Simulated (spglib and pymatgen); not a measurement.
Film: Ce2MgNi2, P4/mbm (No. 127), a = b = 7.5753 Å, c = 3.5407 Å, α = β = γ = 90.00°.

Substrate: GaAs, F-43m (No. 216), a = b = c = 5.7502 Å, α = β = γ = 90.00°; face (111).

**Question.** Find a small coincidence cell for low-index faces of Ce2MgNi2 on GaAs (111), and its misfit.

**Answer.** This is not unique; one that fits is lattice matching after Zur and McGill, cells up to 250 Å², about 3 % in length and 1 % in angle, strain as put on the film; geometry alone, chemistry at the interface ignored.

```csv
film face,film meshes,substrate meshes,area (Å²),side 1 (Å),side 2 (Å),angle (°),strain 1 (%),strain 2 (%)
(001),none,–,–,–,–,–,–,–
(100),6,11,157.5,7.04,22.64,81.1,-0.5,-1.6
(110),6,16,229.1,7.04,32.53,90.0,-0.5,+1.2
(101),none,–,–,–,–,–,–,–
```

GaAs: The structure is the DFT-relaxed one (GGA, GGA+U or r2SCAN) of Materials Project entry mp-2534.

Structure: Materials Project mp-19910, relaxed with DFT. Analysis: spglib and pymatgen, 0.01 Å.
